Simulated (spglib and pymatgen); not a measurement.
# Rb$_{2}$Hg$_{7}$: a form to analyse

```cif
data_Hg7Rb2
_chemical_formula_sum 'Rb2 Hg7'
_space_group_name_H-M_alt 'P-3m1'
_space_group_IT_number 164
_space_group_name_Hall '-P 3 2"'
_cell_length_a 7.08437
_cell_length_b 7.08437
_cell_length_c 6.57971
_cell_angle_alpha 90.000
_cell_angle_beta 90.000
_cell_angle_gamma 120.000
loop_
_atom_site_label
_atom_site_type_symbol
_atom_site_symmetry_multiplicity
_atom_site_Wyckoff_symbol
_atom_site_fract_x
_atom_site_fract_y
_atom_site_fract_z
_atom_site_occupancy
Rb1 Rb 2 d 0.66667 0.33333 0.15433 1
Hg1 Hg 6 i 0.18053 0.36106 0.33588 1
Hg2 Hg 1 a 0.00000 0.00000 0.00000 1
```

### Question
Which lines does a powder of this crystal give with Cu Kα radiation (λ = 1.54184 Å)?

### Answer
Simulated powder pattern, Cu Kα, λ = 1.54184 Å (kinematic, ideal powder, no thermal factors, no anomalous dispersion; the 30 strongest lines at most, above 1 %, up to 2θ = 90°):

| 2θ (°) | I/Imax (%) | hkl |
|---|---|---|
| 13.46 | 11 | (0001) |
| 14.44 | 10 | (1 0 -1 0) |
| 19.79 | 18 | (0 1 -1 1)+(1 0 -1 1) |
| 27.10 | 4.0 | (0002) |
| 28.62 | 28 | (1 1 -2 1) |
| 29.11 | 12 | (2 0 -2 0) |
| 30.84 | 28 | (1 0 -1 2)+(0 1 -1 2) |
| 32.20 | 100 | (0 2 -2 1)+(2 0 -2 1) |
| 37.30 | 5.7 | (1 1 -2 2) |
| 38.84 | 15 | (2 1 -3 0) |
| 40.19 | 38 | (2 0 -2 2)+(0 2 -2 2) |
| 41.16 | 11 | (0003) |
| 43.84 | 4.9 | (1 0 -1 3)+(0 1 -1 3) |
| 46.50 | 12 | (3 0 -3 1)+(0 3 -3 1) |
| 48.00 | 5.6 | (2 1 -3 2)+(1 2 -3 2) |
| 51.61 | 25 | (2 2 -4 0) |
| 52.70 | 5.3 | (0 3 -3 2)+(3 0 -3 2) |
| 57.87 | 16 | (2 1 -3 3)+(1 2 -3 3) |
| 61.34 | 6.1 | (1 3 -4 2)+(3 1 -4 2) |
| 62.14 | 13 | (4 0 -4 1)+(0 4 -4 1) |
| 64.25 | 11 | (0 2 -2 4)+(2 0 -2 4) |
| 67.36 | 7.3 | (0 4 -4 2)+(4 0 -4 2) |
| 68.04 | 13 | (2 2 -4 3) |
| 68.13 | 5.1 | (2 3 -5 1)+(3 2 -5 1) |
| 71.98 | 5.5 | (1 4 -5 1)+(4 1 -5 1) |
| 73.13 | 9.8 | (3 2 -5 2)+(2 3 -5 2) |
| 79.21 | 8.9 | (2 0 -2 5)+(0 2 -2 5) |
| 84.93 | 9.8 | (2 4 -6 1)+(4 2 -6 1) |
| 86.82 | 4.2 | (4 0 -4 4)+(0 4 -4 4) |
| 89.66 | 6.0 | (4 2 -6 2)+(2 4 -6 2) |

Coordinates from mp-31474 of the Materials Project (computed, not measured). Analysis: spglib and pymatgen, 0.01 Å.
